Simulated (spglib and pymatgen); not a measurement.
```
BPd5
1.0
    6.35452     0.00000     0.00000
    0.00000     8.17395     0.00000
   -6.31933     0.00000     6.42387
B Pd
4 20
Direct
  0.78518   0.63331   0.34074
  0.21482   0.36669   0.65926
  0.21482   0.13331   0.15926
  0.78518   0.86669   0.84074
  0.79889   0.88329   0.34920
  0.20111   0.11671   0.65080
  0.20111   0.38329   0.15080
  0.79889   0.61671   0.84920
  0.79696   0.37351   0.34859
  0.20304   0.62649   0.65141
  0.20304   0.87351   0.15141
  0.79696   0.12649   0.84859
  0.38673   0.62489   0.04000
  0.61327   0.37511   0.96000
  0.61327   0.12489   0.46000
  0.38673   0.87511   0.54000
  0.40770   0.12620   0.04842
  0.59230   0.87380   0.95158
  0.59230   0.62620   0.45158
  0.40770   0.37380   0.54842
  0.00151   0.87406   0.74601
  0.99849   0.12594   0.25399
  0.99849   0.37406   0.75399
  0.00151   0.62594   0.24601
```

### Question
Give the reciprocal lattice vectors (with 2π) and the volume of the Brillouin zone.

### Answer
rows in 1/Å:
```
0.9888  0.0000  0.9727
0.0000  0.7687  0.0000
0.0000  0.0000  0.9781
```

Zone volume 0.7434 Å⁻³.

### Question
Reduce the Γ-centred 7×4×5 Monkhorst–Pack mesh by symmetry and time reversal: how many points are left?

### Answer
54 of 140.

The structure is the DFT-relaxed one (GGA, GGA+U or r2SCAN) of Materials Project entry mp-1190529. By spglib and pymatgen, symprec 0.01 Å.
